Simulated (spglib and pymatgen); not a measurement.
Simulated powder pattern, Cu Kα, λ = 1.54184 Å (kinematic, ideal powder, no thermal factors, no anomalous dispersion; the 14 strongest lines at most, above 1 %, up to 2θ = 90°):

| 2θ (°) | I/Imax (%) |
|---|---|
| 33.74 | 54 |
| 34.49 | 8.9 |
| 35.22 | 100 |
| 43.79 | 53 |
| 46.75 | 15 |
| 49.02 | 20 |
| 56.39 | 24 |
| 56.90 | 8.0 |
| 62.26 | 17 |
| 63.66 | 17 |
| 67.81 | 15 |
| 72.73 | 5.6 |
| 74.89 | 21 |
| 88.92 | 14 |

### Question
Which structure gives this pattern?
A) Sm(GeRh)2, I4/mmm (No. 139), a = b = 4.1346 Å, c = 10.4017 Å, α = β = γ = 90.00°
B) Sm(GeRu)2, I4/mmm (No. 139), a = b = 4.2576 Å, c = 9.9445 Å, α = β = γ = 90.00°
C) Sm(MnGe)2, I4/mmm (No. 139), a = b = 4.1339 Å, c = 11.0814 Å, α = β = γ = 90.00°
D) Sm2Ge2Rh, C2/m (No. 12), a = 10.6890 Å, b = 4.3450 Å, c = 10.5361 Å, α = γ = 90.00°, β = 117.55°

### Answer
A, Sm(GeRh)2, I4/mmm (No. 139), a = b = 4.1346 Å, c = 10.4017 Å, α = β = γ = 90.00°

Other candidates: Sm2Ge2Rh, DFT-relaxed, Materials Project mp-1206581; Sm(GeRu)2, DFT-relaxed, Materials Project mp-21224; Sm(MnGe)2, DFT-relaxed, Materials Project mp-20646.

Structure: Materials Project mp-5161, relaxed with DFT. By spglib and pymatgen, symprec 0.01 Å.
